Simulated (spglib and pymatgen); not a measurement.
An unreduced description of a crystal follows.

```cif
data_B8Ir4V8
_chemical_formula_sum 'B8 Ir4 V8'
_space_group_name_H-M_alt 'P 1'
_space_group_IT_number 1
_cell_length_a 9.78812
_cell_length_b 11.76388
_cell_length_c 12.15848
_cell_angle_alpha 76.106
_cell_angle_beta 143.614
_cell_angle_gamma 138.596
loop_
_space_group_symop_operation_xyz
  'x, y, z'
loop_
_atom_site_label
_atom_site_type_symbol
_atom_site_fract_x
_atom_site_fract_y
_atom_site_fract_z
_atom_site_occupancy
B1 B 0.26677 0.30444 0.60123 1
B2 B 0.44945 0.49582 0.78391 1
B3 B 0.52947 0.57584 0.36393 1
B4 B 0.48495 0.76722 0.81941 1
B5 B 0.72955 0.76722 0.56401 1
B6 B 0.22225 0.49582 0.05671 1
B7 B 0.30227 0.57584 0.63673 1
B8 B 0.02217 0.30444 0.85663 1
Ir1 Ir 0.89821 0.43148 0.23267 1
Ir2 Ir 0.85351 0.64018 0.18797 1
Ir3 Ir 0.10691 0.64018 0.94137 1
Ir4 Ir 0.64481 0.43148 0.47927 1
V1 V 0.55558 0.90279 0.39004 1
V2 V 0.82166 0.16887 0.15612 1
V3 V 0.16253 0.89668 0.99699 1
V4 V 0.44083 0.17498 0.77529 1
V5 V 0.58919 0.17498 0.42365 1
V6 V 0.93006 0.90279 0.26452 1
V7 V 0.19614 0.16887 0.03060 1
V8 V 0.31089 0.89668 0.64535 1
```

**Question.** Reduce this cell to its standard setting and name the space group.

**Answer.** Orthorhombic, point group mmm, Pearson symbol oP20; the primitive cell holds 20 atoms. Sites, in one of the equivalent choices of origin:

Space group Pnnm (No. 58); a = 7.213 Å, b = 9.293 Å, c = 3.072 Å, α = 90.00°, β = 90.00°, γ = 90.00°

| atom | site | symmetry | x | y | z |
|---|---|---|---|---|---|
| V | 4g | ..m | 0.3128 | 0.3670 | 0.0000 |
| V | 4g | ..m | 0.0742 | 0.6391 | 0.0000 |
| B | 4g | ..m | 0.6136 | 0.0400 | 0.0000 |
| B | 4g | ..m | 0.6223 | 0.2314 | 0.0000 |
| Ir | 4g | ..m | 0.1267 | 0.1043 | 0.0000 |

Coordinates from mp-1189371 of the Materials Project (computed, not measured). By spglib and pymatgen, symprec 0.01 Å.
